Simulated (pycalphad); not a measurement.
Source of the numbers: pycalphad with the COST 507 light-alloy database (1999); pressure 1 atm. The database dates from 1999; later assessments differ in places, in temperatures and in the compounds included. Not assessed as a whole: an extrapolation from subsystems, which can miss ternary compounds. Phase fractions are per mole of atoms.

Question: Give the equilibrium state of Al-6.46Fe-2.94Cu (at.%) at 810 K.

Answer: fcc, fraction 0.684, with 0.01 Fe, 2.3 Cu at.%; AL13FE4, fraction 0.273, with 23.7 Fe, no Cu at.%; ALCU_THETA, fraction 0.043, with no Fe, 31.8 Cu at.%.

Question: Give the equilibrium state of Al-6.46Fe-2.94Cu (at.%) at 1050 K.

Answer: liquid, fraction 0.791, with 1.9 Fe, 3.7 Cu at.%; AL13FE4, fraction 0.209, with 23.9 Fe, no Cu at.%.

Database names, with the compositions (at.%) that they take in these runs: AL13FE4: Al 76 Fe 24; ALCU_THETA: Al 67 Cu 32. An entry "none" or "no" means that the model of the phase leaves that element out.
